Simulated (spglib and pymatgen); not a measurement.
```cif
data_As4Gd4S4
_chemical_formula_sum 'Gd4 As4 S4'
_space_group_name_H-M_alt 'Pnma'
_space_group_IT_number 62
_space_group_name_Hall '-P 2ac 2n'
_cell_length_a 17.12879
_cell_length_b 3.84521
_cell_length_c 3.89143
_cell_angle_alpha 90.000
_cell_angle_beta 90.000
_cell_angle_gamma 90.000
loop_
_atom_site_label
_atom_site_type_symbol
_atom_site_symmetry_multiplicity
_atom_site_Wyckoff_symbol
_atom_site_fract_x
_atom_site_fract_y
_atom_site_fract_z
_atom_site_occupancy
Gd1 Gd 4 c 0.35404 0.25000 0.26361 1
As1 As 4 c 0.00137 0.75000 0.28741 1
S1 S 4 c 0.18668 0.25000 0.26094 1
```

Do the factor-group analysis of the Γ-point phonons.

Point group mmm, 12 atoms in the primitive cell, 36 modes. Γ = 6Ag + 3B1g + 6B2g + 3B3g + 3Au + 6B1u + 3B2u + 6B3u. Acoustic: B1u + B2u + B3u. IR active: 5B1u + 2B2u + 5B3u. Raman active: 6Ag + 3B1g + 6B2g + 3B3g. Silent: 3Au. (Labels as in phonopy's character tables, standard setting.)

State what symmetry allows for the dielectric, piezoelectric and elastic tensors.


- Point group: mmm
- Centre of inversion: yes
- Chiral (Sohncke) group: no
- Spontaneous polarisation: forbidden
- Dielectric tensor: 3 independent; non-zero ε11, ε22, ε33
- Piezoelectric tensor: all zero
- Elastic tensor: 9 independent; non-zero C11, C12, C13, C22, C23, C33, C44, C55, C66

(Cartesian frame: a along x, b in the xy plane; Voigt indices.)

Structure: Materials Project mp-1101897, relaxed with DFT. Worked out with spglib and pymatgen to 0.01 Å.
